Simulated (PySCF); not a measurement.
Gas-phase reaction: 2 SiCl + H2 ⇌ 2 SiHCl

Computed with PySCF and rigid-rotor harmonic-oscillator thermochemistry at 1 bar. † marks an energy on the PBE0/def2-TZVP geometry and frequencies; other levels use their own. CCSD(T) freezes the core. Open shells (unrestricted): SiCl (multiplicity 2); the rest are closed-shell singlets. Spin-orbit splitting is ignored; it lowers the true energy and changes the entropy of SiCl. SiHCl: computed as isolated molecules; such fragments, hydroxides, amides, oligomers or adducts are transient or little studied in the gas. CCSD(T) isn't extrapolated to the basis-set limit.

PBE/def2-SVP gives ΔH°(298 K) = -171 kJ.

Q: What do CCSD(T)/def2-SVP†, PBE0/def2-QZVP†, PBE0/def2-TZVP give?

A: CCSD(T)/def2-SVP†: -171 kJ; PBE0/def2-QZVP†: -167 kJ; PBE0/def2-TZVP: -167 kJ. For scale, ΔH°(298 K) is -171 kJ at this level, -192 kJ at ωB97M-V/def2-TZVP†, and runs from -274 to -115 kJ over the 20 levels computed († marks an energy on the PBE0/def2-TZVP geometry).
